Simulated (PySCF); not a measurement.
C4H7FO, SMILES O[C@H]1C[C@@H](F)C1. Atoms are numbered in the order given.

```xyz
13

O     -1.9356    -0.7340     0.7744
C     -0.8701    -0.6846    -0.1207
C      0.5100    -0.7801     0.5374
C      0.9996     0.2594    -0.4702
F      1.8473     1.2213     0.0025
C     -0.4496     0.6789    -0.7151
H     -2.7562    -0.6787     0.2741
H     -0.9766    -1.4432    -0.9204
H      1.0129    -1.7550     0.6017
H      0.4564    -0.3206     1.5359
H      1.4672    -0.1956    -1.3597
H     -0.7194     1.4755    -0.0053
H     -0.7648     0.9565    -1.7315
```
Charge 0, spin multiplicity 1.

Geometry optimised at PBE0-D3(BJ)/def2-SVP. The structure was generated by enumeration; whether it is a known compound was not checked. The values are those of a single conformer.

The numbers are results of PBE/pcSseg-1 (PySCF), not measurements.

GIAO shieldings, no solvent; atoms listed in one row are averaged. δ = σ(ref) − σ: ¹⁷O against H2O (σ = 334.3 ppm); ¹³C against TMS (σ = 182.0 ppm); ¹⁹F against CFCl3 (σ = 133.6 ppm); ¹H against TMS (σ = 31.49 ppm), references at their B3LYP-D3(BJ)/def2-TZVP geometries, non-relativistic.

Computed chemical shifts:
```csv
nucleus,atoms,count,δ (ppm)
¹⁷O,O1,1,71.2
¹³C,C4,1,83.6
¹³C,C2,1,63.5
¹³C,C6,1,47.9
¹³C,C3,1,44.8
¹⁹F,F5,1,-214.9
¹H,H11,1,4.77
¹H,H8,1,4.08
¹H,H9,1,2.96
¹H,H13,1,2.84
¹H,H10,1,2.37
¹H,H12,1,2.13
¹H,H7,1,0.71
```
